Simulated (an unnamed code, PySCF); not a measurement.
Potential energy curve for Ga2, triplet.

UKS-BP86/6-31G* = PySCF with unrestricted BP86/6-31G*, spherical d; NEVPT2 = SC NEVPT2 on CASSCF(6,8)/cc-pVTZ, cores with 3d frozen (unnamed code); ROCCSDT(Q) = CCSDT(Q)/B on ROHF/cc-pVTZ, cores with 3d frozen run with the unnamed code; UCCSDT(Q) = CCSDT(Q) on UHF/cc-pVTZ, cores with 3d frozen (unnamed code); ROCCSD = unnamed code with CCSD on ROHF/cc-pVTZ, cores with 3d frozen.

Energies are in eV, each relative to the lowest point of its own curve between 2.55 and 3.33 Å, where full CI is lowest.

```csv
R / Å,UKS-BP86/6-31G*,NEVPT2,ROCCSDT(Q),UCCSDT(Q),ROCCSD
2.55,0.077,0.089,0.080,0.079,0.078
2.65,0.018,0.020,0.015,0.015,0.014
2.76,0.000,0.000,0.000,0.000,0.000
2.93,0.038,___,0.052,0.053,0.054
3.07,___,0.125,0.136,0.137,0.142
3.33,___,0.316,0.334,0.337,0.355
3.55,0.434,0.488,0.508,0.513,0.560
3.93,0.693,0.752,0.771,0.778,0.832
4.32,0.920,0.950,—,0.980,0.985
4.79,1.135,—,—,1.135,1.073
5.42,1.336,—,—,1.227,1.125
6.11,___,—,—,1.261,1.148
7.10,___,—,—,1.276,1.161
8.28,___,—,—,1.281,1.166
```

Q: Fill in the missing entries.

A: 
- 2.93, NEVPT2: 0.045
- 3.07, UKS-BP86/6-31G*: 0.107
- 3.33, UKS-BP86/6-31G*: 0.276
- 6.11, UKS-BP86/6-31G*: 1.470
- 7.10, UKS-BP86/6-31G*: 1.520
- 8.28, UKS-BP86/6-31G*: 1.527

A dash means that the run gave no value there, or that the column was ended at a point which the program doubted or which failed a test of continuity chosen for this set; such a test can also cut sound points.

The scan ran from 1.76 to 8.28 Å; beyond the distances shown full CI changes its symmetry label. The T1 diagnostic of CCSD on the restricted reference of ROCCSDT(Q), ROCCSD exceeds 0.045 at 3.33 to 3.93 Å.
